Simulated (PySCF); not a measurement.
Gas-phase reaction: GeH2F2 + H2 = GeH2 + 2 HF

Method: PySCF energies plus ideal-gas RRHO corrections (1 bar). † marks an energy on the PBE0/def2-TZVP geometry and frequencies. MP2 and CCSD(T) freeze the core. All species are closed-shell singlets. Ge: all electrons, no relativistic terms. GeH2F2, GeH2: computed as isolated molecules; such fragments, hydroxides, amides, oligomers or adducts are transient or little studied in the gas. MP2 isn't extrapolated to the basis-set limit; its ΔH°(298 K) is 307.5 kJ in def2-SVP and 296.3 kJ in def2-TZVPP. CCSD(T) isn't extrapolated to the basis-set limit; its ΔH°(298 K) is 283.1 kJ in def2-SVP and 278.3 kJ in def2-TZVPP. The harmonic model lacks anharmonicity and excited electronic states, which grow with temperature; levels with a mode under 35 cm⁻¹ are left out.

ΔH° and ΔS° at 298 K: CCSD(T)/def2-SVP† 283 kJ, 160 J/K; M06-2X/def2-TZVP† 314 kJ, 160 J/K; MP2/def2-SVP† 307 kJ, 160 J/K.

Problem. With the heat capacities included, give log10 K (1 bar) at 600, 800, 1200, 1400, 2000 K from CCSD(T)/def2-SVP†, M06-2X/def2-TZVP†, MP2/def2-SVP†.

Solution. 
| T (K) | CCSD(T)/def2-SVP† | M06-2X/def2-TZVP† | MP2/def2-SVP† |
|---|---|---|---|
| 600 | -16.3 | -19.0 | -18.4 |
| 800 | -10.2 | -12.3 | -11.8 |
| 1200 | -4.2 | -5.6 | -5.3 |
| 1400 | -2.5 | -3.7 | -3.4 |
| 2000 | 0.5 | -0.4 | -0.2 |
